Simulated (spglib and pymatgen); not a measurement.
Space group P2/c (No. 13); a = 5.059 Å, b = 5.583 Å, c = 5.528 Å, α = 90.00°, β = 95.66°, γ = 90.00°

```csv
atom,site,symmetry,x,y,z
Yb,2e,2,0.0000,0.2262,0.7500
Ta,2f,2,0.5000,0.2883,0.2500
O,4g,1,0.7194,0.4386,0.0159
O,4g,1,0.2506,0.0816,0.0977
```

List all atoms of the conventional cell.

12 atoms, in fractional coordinates:

```tsv
atom	x	y	z
Yb	0.0000	0.2262	0.7500
Yb	0.0000	0.7738	0.2500
Ta	0.5000	0.2883	0.2500
Ta	0.5000	0.7117	0.7500
O	0.2806	0.4386	0.4841
O	0.2806	0.5614	0.9841
O	0.7194	0.4386	0.0159
O	0.7194	0.5614	0.5159
O	0.2506	0.0816	0.0977
O	0.2506	0.9184	0.5977
O	0.7494	0.0816	0.4023
O	0.7494	0.9184	0.9023
```

The structure is the DFT-relaxed one (GGA, GGA+U or r2SCAN) of Materials Project entry mp-4574. Worked out with spglib and pymatgen to 0.01 Å.
